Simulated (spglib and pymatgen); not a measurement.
```cif
data_Fe16Ge8O32
_chemical_formula_sum 'Fe16 Ge8 O32'
_space_group_name_H-M_alt 'Fd-3m :1'
_space_group_IT_number 227
_space_group_name_Hall 'F 4d 2 3 -1d'
_cell_length_a 8.38220
_cell_length_b 8.38220
_cell_length_c 8.38220
_cell_angle_alpha 90.000
_cell_angle_beta 90.000
_cell_angle_gamma 90.000
loop_
_atom_site_label
_atom_site_type_symbol
_atom_site_symmetry_multiplicity
_atom_site_Wyckoff_symbol
_atom_site_fract_x
_atom_site_fract_y
_atom_site_fract_z
_atom_site_occupancy
Fe1 Fe 16 c 0.12500 0.12500 0.12500 1
Ge1 Ge 8 b 0.50000 0.50000 0.50000 1
O1 O 32 e 0.37731 0.37731 0.37731 1
```

Q: Do the factor-group analysis of the Γ-point phonons.

A: Point group m-3m, 14 atoms in the primitive cell, 42 modes. Γ = A1g + Eg + T1g + 3T2g + 2A2u + 2Eu + 5T1u + 2T2u. Acoustic: T1u. IR active: 4T1u. Raman active: A1g + Eg + 3T2g. Silent: T1g + 2A2u + 2Eu + 2T2u. (Labels as in phonopy's character tables, standard setting.)

Structure: Materials Project mp-22421, relaxed with DFT. By spglib and pymatgen, symprec 0.01 Å.
